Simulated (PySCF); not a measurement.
Computed Raman spectrum (relative Raman activity) of a molecule C₃H₆O₂Si. The structure is a stationary point at B3LYP-D3(BJ)/def2-SVP. The values are those of a single conformer. These are B3LYP-D3(BJ)/def2-SVP (PySCF 2.14.0) values and carry that method's errors. Frequencies are harmonic and unscaled.

Lines under 2 % of the strongest are left out, and lines within 2 cm⁻¹ are merged.

```tsv
ν (cm⁻¹)	relative intensity
278	3.4
483	3.9
568	4.5
715	7.3
801	3.8
842	6.6
903	8.2
912	7.0
940	5.1
961	6.6
1053	5.0
1137	13
1171	5.9
1221	4.1
1298	2.9
1617	20
2227	79
2254	100
3077	98
3219	95
3285	75
3860	55
```

Task: Pick the molecule that these values belong to.
(A) O[Si]1(O)C=CC1
(B) C=C1OC[Si@@H]1O
(C) O[SiH2][C@@H]1C=CO1
(D) C[C@H]1O[SiH2]C1=O

Result: C, O[SiH2][C@@H]1C=CO1
